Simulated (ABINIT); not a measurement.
ABINIT 10.0.3, DFT, PBE, plane waves, JTH v2.0 PBE PAW: Rb2LiGaF6 (from the phase in space group 225, mp-1113732) (LiF6GaRb2), 10 atoms. Basis and mesh were picked for this test and aren't claimed converged.

| Property | Value |
|---|---|
| cell | 5.89, 5.89, 5.89 Å; 60, 60, 60° |
| task | scf |
| ecut | 17.5 Ha |
| pawecutdg | 35 Ha |
| nband | 48 |
| k mesh (ngkpt) | 4×4×4 |
| shiftk | 0×0×0 |
| nstep | 100 |
| tolvrs | 1e-09 |
| occopt | 1 |
| prtwf | 0 |
| prtden | 0 |
| paral_kgb | 1 |
| ranks over k-points and spins (np_spkpt) | 2 |
| ranks over bands (npband) | 1 |
| ranks over FFT planes (npfft) | 1 |
| bands a rank in one block (bandpp) | 48 |
| wfoptalg | 114 |
| nline | 4 (default) |
| kptopt | 1 (default) |
| k-points after symmetry | 8 |
| bands | 48 |
| symmetry operations | 48 |

Settings of this run: diemac = 12, dielng = 1.07748, iprcel = 0, iscf = 12; 2 ranks.

```
iteration  deltaE (Ha)     residm      nres2
---------  -----------  ---------  ---------
1           -2.824E+02  2.804E-04  4.734E+01
2            1.324E-01  1.059E-05  3.254E+01
3            2.266E-02  2.829E-05  9.614E+00
4            1.423E-02  1.579E-06  5.445E+00
5            4.627E-03  1.581E-05  2.150E+00
6            2.661E-03  4.424E-07  1.085E+00
7            1.051E-03  1.364E-06  4.688E-01
8            5.428E-04  1.280E-07  2.258E-01
9            2.319E-04  9.883E-08  1.009E-01
10           1.133E-04  3.731E-08  4.763E-02
11           5.022E-05  3.086E-08  2.161E-02
12           2.387E-05  7.465E-09  1.010E-02
13           1.079E-05  1.208E-08  4.617E-03
14           5.053E-06  1.927E-09  2.147E-03
15           2.311E-06  4.030E-09  9.852E-04
16           1.072E-06  6.759E-10  4.569E-04
17           4.948E-07  1.195E-09  2.101E-04
18           2.271E-07  1.788E-10  9.730E-05
19           1.062E-07  3.295E-10  4.480E-05
20           4.792E-08  3.855E-11  2.073E-05
21           2.293E-08  8.665E-11  9.550E-06
22           1.000E-08  9.579E-12  4.415E-06
23           5.028E-09  2.202E-11  2.036E-06
24           2.042E-09  2.326E-12  9.407E-07
25           1.128E-09  5.454E-12  4.338E-07
26           3.916E-10  5.571E-13  2.004E-07
27           2.653E-10  1.323E-12  9.246E-08
28           8.379E-11  1.352E-13  4.271E-08
29           4.457E-11  3.157E-13  1.971E-08
30           1.779E-11  3.897E-14  9.101E-09
31           2.262E-11  7.438E-14  4.199E-09
32          -1.762E-12  1.114E-14  1.939E-09
33           1.097E-11  1.736E-14  8.950E-10
```

It converged after 33 SCF iterations.

**Question.** Which change of one setting makes this cycle converge in far fewer steps?

**Answer.** Several could match; the one computed here: iscf = 14 (13 SCF iterations), all else kept. With more settings changed, the fewest of all runs of this system: diemac = 1, diemix = 0.7 (default), npulayit = 7 (default), iscf = 17 (default) (10). The first change moves the result by: energy under 0.001 meV/atom, forces (largest component) 0.0067 meV/Å, pressure under 0.001 GPa. Counts are of single runs.
